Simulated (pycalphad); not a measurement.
## Effect of Zn content in Mg-Cu-Zn

Source of the numbers: pycalphad with the COST 507 light-alloy database (1999); pressure 1 atm. The database dates from 1999; later assessments differ in places, in temperatures and in the compounds included. Phase fractions are per mole of atoms.

| alloy | liquidus (°C) | first solid | solidus (°C) | phases at 257 °C |
|---|---|---|---|---|
| Mg-0.51Cu-2.53Zn (at.%) | 626 | hcp | 430 | hcp 0.97, LAVES_C36 0.03 |
| Mg-0.51Cu-3.37Zn (at.%) | 619 | hcp | 405 | hcp 0.96, LAVES_C36 0.04 |
| Mg-0.51Cu-6.74Zn (at.%) | ? | hcp | ? | ? |
| Mg-0.51Cu-10.11Zn (at.%) | 560 | hcp | 353 | hcp 0.82, MGZN 0.18 |

Question: What belongs in the gaps?

Answer: 
- Mg-0.51Cu-6.74Zn (at.%), liquidus (°C): 590
- Mg-0.51Cu-6.74Zn (at.%), solidus (°C): 367
- Mg-0.51Cu-6.74Zn (at.%), phases at 257 °C: hcp 0.89, MGZN 0.11

Database names, with the compositions (at.%) that they take in these runs: LAVES_C36: Zn 49-54 Mg 33 Cu 13-17; MGZN: Zn 46-49 Mg 48 Cu 3-6.
